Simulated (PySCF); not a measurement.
Gas-phase reaction: 2 CH3SiH3 + 2 F2 + C2H4 → 2 vinylsilane + 4 HF

Method: PySCF energies plus ideal-gas RRHO corrections (1 bar). † marks an energy on the PBE0/def2-TZVP geometry and frequencies. CCSD(T) freezes the core. All species are closed-shell singlets. CCSD(T) isn't extrapolated to the basis-set limit; its ΔH°(298 K) is -825.3 kJ in def2-SVP and -891.9 kJ in def2-TZVPP. The harmonic model lacks anharmonicity and excited electronic states, which grow with temperature; levels with a mode under 35 cm⁻¹ are left out. Internal rotation in CH3SiH3, vinylsilane is treated as a harmonic vibration of one conformer, which makes the entropy rough.

ΔH° and ΔS° at 298 K: BLYP/def2-TZVP† -795 kJ, 134 J/K; CCSD(T)/def2-SVP† -825 kJ, 134 J/K; M06-2X/def2-TZVP† -892 kJ, 134 J/K.

**Question.** With the heat capacities included, give log10 K (1 bar) at 600, 1200, 1600, 2000, 2500 K from BLYP/def2-TZVP†, CCSD(T)/def2-SVP†, M06-2X/def2-TZVP†.

**Answer.** 
| T (K) | BLYP/def2-TZVP† | CCSD(T)/def2-SVP† | M06-2X/def2-TZVP† |
|---|---|---|---|
| 600 | 76.5 | 79.1 | 84.9 |
| 1200 | 42.3 | 43.6 | 46.5 |
| 1600 | 33.7 | 34.7 | 36.9 |
| 2000 | 28.5 | 29.3 | 31.1 |
| 2500 | 24.4 | 25.0 | 26.4 |
